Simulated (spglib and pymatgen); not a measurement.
```
CELL_PARAMETERS angstrom
      0.00000     3.51622     3.51622
      3.51622     0.00000     3.51622
      3.51622     3.51622     0.00000
ATOMIC_POSITIONS crystal
  Ho 0.75000 0.75000 0.75000
  Cu 0.37422 0.87734 0.37422
  Cu 0.37422 0.37422 0.87734
  Cu 0.37422 0.37422 0.37422
  Cu 0.87734 0.37422 0.37422
  Au 0.00000 0.00000 0.00000
```

**Question.** Give the reciprocal lattice vectors (with 2π) and the volume of the Brillouin zone.

**Answer.** rows in 1/Å:
```
-0.8935   0.8935   0.8935
 0.8935  -0.8935   0.8935
 0.8935   0.8935  -0.8935
```

Zone volume 2.853 Å⁻³.

**Question.** Reduce the Γ-centred 8×8×8 Monkhorst–Pack mesh by symmetry and time reversal: how many points are left?

**Answer.** 29 of 512.

**Question.** Which high-symmetry points and path would a band plot use?

**Answer.** Several could match; the one computed here: the path of Hinuma et al. (seekpath, lattice type cF2): Γ–X, X–U, K–Γ, Γ–L, L–W, W–X.

```
point      k1      k2      k3
-----  ------  ------  ------
Γ      0.0000  0.0000  0.0000
X      0.5000  0.0000  0.5000
U      0.6250  0.2500  0.6250
K      0.3750  0.3750  0.7500
L      0.5000  0.5000  0.5000
W      0.5000  0.2500  0.7500
```

Structure: Materials Project mp-1024994, relaxed with DFT. By spglib and pymatgen, symprec 0.01 Å.
